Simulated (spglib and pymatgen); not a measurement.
## YB₄ in P4/mbm

Space group P4/mbm (No. 127); a = b = 7.104 Å, c = 4.019 Å, α = β = γ = 90.00°

```json
[
 {"atom": "Y", "site": "4g", "symmetry": "m.2m", "x": "0.1823", "y": "0.3177", "z": "0.0000"},
 {"atom": "B", "site": "8j", "symmetry": "m..", "x": "0.1758", "y": "0.0383", "z": "0.5000"},
 {"atom": "B", "site": "4e", "symmetry": "4..", "x": "0.0000", "y": "0.0000", "z": "0.2030"},
 {"atom": "B", "site": "4h", "symmetry": "m.2m", "x": "0.4128", "y": "0.0872", "z": "0.5000"}
]
```

Question: Decompose the zone-centre vibrations into irreducible representations and say which are IR or Raman active.

Answer: Point group 4/mmm, 20 atoms in the primitive cell, 60 modes. Γ = 5A1g + 5A2g + 4B1g + 4B2g + 6Eg + 2A1u + 4A2u + 3B1u + B2u + 10Eu. Acoustic: A2u + Eu. IR active: 3A2u + 9Eu. Raman active: 5A1g + 4B1g + 4B2g + 6Eg. Silent: 5A2g + 2A1u + 3B1u + B2u. (Labels as in phonopy's character tables, standard setting.)

Question: Which tensor components does the point group allow?

Answer: 
```
Item                                                                                   Result
------------------------  -------------------------------------------------------------------
Point group                                                                             4/mmm
Centre of inversion                                                                       yes
Chiral (Sohncke) group                                                                     no
Spontaneous polarisation                                                            forbidden
Dielectric tensor                                       2 independent; non-zero ε11, ε22, ε33
Piezoelectric tensor                                                                 all zero
Elastic tensor            6 independent; non-zero C11, C12, C13, C22, C23, C33, C44, C55, C66
```

(Cartesian frame: a along x, b in the xy plane; Voigt indices.)

Coordinates from mp-637 of the Materials Project (computed, not measured). Worked out with spglib and pymatgen to 0.01 Å.
